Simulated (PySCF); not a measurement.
Gas-phase reaction: (HBO₂)₃ + 6 CH₄ + 3 CO = 3 B(OCH₃)₃

Computed with PySCF and rigid-rotor harmonic-oscillator thermochemistry at 1 bar. † marks an energy on the PBE0/def2-TZVP geometry and frequencies; other levels use their own. MP2 and CCSD(T) freeze the core. 6-31G* has spherical d functions here. All species are closed-shell singlets. B3LYP is the form with VWN-RPA correlation. MP2 isn't extrapolated to the basis-set limit. CCSD(T) isn't extrapolated to the basis-set limit.

| level | ΔH°(298 K), kJ |
|---|---|
| B3LYP/6-31G* | 207 |
| BLYP/def2-TZVP† | (withheld) |
| CCSD(T)/def2-SVP† | (withheld) |
| HF/6-31G* | (withheld) |
| HF/def2-TZVP† | 474 |
| M06-2X/def2-TZVP† | 239 |
| MP2/def2-SVP† | 354 |
| LDA/def2-TZVP† | (withheld) |

Question: Some entries are withheld; supply them.

Answer: 
- BLYP/def2-TZVP†, ΔH°(298 K), kJ: 394
- CCSD(T)/def2-SVP†, ΔH°(298 K), kJ: 350
- HF/6-31G*, ΔH°(298 K), kJ: 407
- LDA/def2-TZVP†, ΔH°(298 K), kJ: -63
